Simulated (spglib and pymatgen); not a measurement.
Space group Cmcm (No. 63); a = 8.856 Å, b = 10.072 Å, c = 8.886 Å, α = 90.00°, β = 90.00°, γ = 90.00°

| atom | site | symmetry | x | y | z |
|---|---|---|---|---|---|
| Tb | 4c | m2m | 0.0000 | 0.3751 | 0.2500 |
| Al | 8g | ..m | 0.2279 | 0.1399 | 0.2500 |
| Al | 8g | ..m | 0.3494 | 0.3705 | 0.2500 |
| Al | 8f | m.. | 0.0000 | 0.6604 | 0.0971 |
| Al | 8f | m.. | 0.0000 | 0.1245 | 0.0512 |
| Al | 8e | 2.. | 0.2723 | 0.0000 | 0.0000 |
| Fe | 8d | -1 | 0.2500 | 0.2500 | 0.0000 |

List the strongest reflections for Ag Kα radiation (λ = 0.560885 Å).

Simulated powder pattern, Ag Kα, λ = 0.560885 Å (kinematic, ideal powder, no thermal factors, no anomalous dispersion; the 30 strongest lines at most, above 1 %, up to 2θ = 30°):

```csv
2θ (°),d (Å),I/Imax (%),hkl
4.83,6.651,53,(110)
6.04,5.325,61,(111)
6.38,5.036,24,(020)
7.34,4.381,41,(021)
8.71,3.695,43,(112)
10.26,3.136,59,(202)
10.33,3.115,64,(221)
10.87,2.960,28,(131)
11.36,2.833,20,(310)
11.90,2.706,24,(113)
11.93,2.699,29,(311)
12.61,2.553,57,(023)
13.48,2.389,63,(312)
14.50,2.221,53,(004)
14.53,2.217,27,(330)
14.55,2.214,58,(400)
14.57,2.212,100,(223)
14.71,2.191,87,(042)
14.72,2.189,74,(240)
14.98,2.151,24,(331)
15.75,2.047,21,(313)
16.25,1.984,24,(332)
20.60,1.568,20,(404)
20.72,1.559,28,(244)
20.75,1.557,32,(442)
23.33,1.387,29,(263)+(335)
25.35,1.278,27,(623)
25.38,1.277,27,(046)
25.44,1.273,20,(640)
29.38,1.106,20,(446)
```

Structure: Materials Project mp-1193564, relaxed with DFT. By spglib and pymatgen, symprec 0.01 Å.
